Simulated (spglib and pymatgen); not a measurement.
Space group Im-3m (No. 229); a = b = c = 8.294 Å, α = β = γ = 90.00°

| atom | site | symmetry | x | y | z |
|---|---|---|---|---|---|
| Er | 8c | .-3m | 0.2500 | 0.2500 | 0.2500 |
| Ge | 12e | 4m.m | 0.0000 | 0.0000 | 0.3114 |
| Os | 12d | -4m.2 | 0.0000 | 0.2500 | 0.5000 |
| Os | 2a | m-3m | 0.0000 | 0.0000 | 0.0000 |

### Question
Compute the powder pattern for neutron radiation (λ = 1.5401 Å).

### Answer
Simulated powder pattern, neutron, λ = 1.5401 Å (kinematic, ideal powder, no thermal factors, coherent scattering alone; the 30 strongest lines at most, above 1 %, up to 2θ = 90°):

```
2θ (°)  d (Å)  I/Imax (%)          hkl
------  -----  ----------  -----------
15.09   5.864         2.6        (110)
21.40   4.147         7.3        (200)
26.29   3.386         2.6        (211)
30.45   2.932         2.7        (220)
34.15   2.623         5.2        (310)
37.52   2.394         100        (222)
40.66   2.217          31        (321)
43.60   2.073          77        (400)
46.40   1.955          16  (330)+(411)
51.63   1.768          30        (332)
56.52   1.626         2.6  (510)+(431)
63.37   1.466          66        (440)
65.56   1.422         3.5  (433)+(530)
67.71   1.382         4.7  (600)+(442)
69.83   1.345          13  (611)+(532)
71.92   1.311         9.6        (620)
73.99   1.280          14        (541)
76.03   1.250          64        (622)
78.06   1.223          36        (631)
80.07   1.197          25        (444)
82.07   1.173         3.6  (550)+(543)
84.06   1.150         5.1        (640)
86.05   1.129          38  (633)+(721)
88.03   1.108         4.8        (642)
```

Coordinates from mp-1189287 of the Materials Project (computed, not measured). (spglib and pymatgen; tolerance 0.01 Å.)
